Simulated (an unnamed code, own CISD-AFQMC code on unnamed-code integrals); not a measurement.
H2GeO, SMILES `[OH][GeH]` (excited triplet; H–O–Ge–H torsion 101°) (charge 0, multiplicity 3). This triplet is an excited state, 1.89 eV above the relaxed singlet at the level composite: frozen-core CCSD(T) with HF/cc-pVQZ and the correlation energy extrapolated as X^-3 from cc-pVTZ and cc-pVQZ, plus CCSDT(Q) minus CCSD(T) in cc-pVDZ // PBE0-D3(BJ)/def2-TZVP (unnamed code).

Cartesian coordinates (Å):
```xyz
4

O     -0.9471     0.0176     0.4306
Ge     0.6515     0.6172    -0.1003
H     -1.5110    -0.2029    -0.3161
H      1.8066    -0.4318    -0.0142
```
Charge 0, spin multiplicity 3.

Frozen-core energies in cc-pVDZ from the unnamed code at a geometry from PBE0-D3(BJ)/def2-TZVP; the HF reference has <S^2> = 2.01 and the T1 diagnostic is 0.016.

```tsv
level	energy (Ha)
HF	-2151.30890
MP2	-2151.58145
CCSD	-2151.59962
```

Q: Estimate the energies of CCSD(T), CCSDT, phaseless AFQMC, CISD trial (own CISD-AFQMC code on the unnamed code integrals; ±0.26 mHa) and CCSDT(Q), and give each level's difference from CCSDT(Q).

A: 
| level | energy (Ha) | difference from CCSDT(Q) (mHa) |
|---|---|---|
| MP2 | -2151.58145 | 27.27 |
| CCSD | -2151.59962 | 9.10 |
| CCSD(T) | -2151.60723 | 1.50 |
| CCSDT | -2151.60788 | 0.84 |
| phaseless AFQMC, CISD trial (own CISD-AFQMC code on the unnamed code integrals; ±0.26 mHa) | -2151.60827 | 0.45 |
| CCSDT(Q) | -2151.60872 | 0.00 |
